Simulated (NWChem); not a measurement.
# CH3AlClI; SMILES [CH3][Al]([Cl])[I]

Results from NWChem. Geometry: optimised at PBE0/def2-SVP. No frequency run checked for a minimum. def2 effective core potentials on I; no spin-orbit coupling. Ions are spin-unrestricted doublets at the neutral geometry; other ion states weren't tried.

For level B3LYP/def2-SVP:

- −ε(HOMO) (eV): 7.43

### Question
Estimate the same quantities for level PBE/def2-SVP.

### Answer
| Item | Value |
|---|---|
| −ε(HOMO) (eV) | 6.56 |
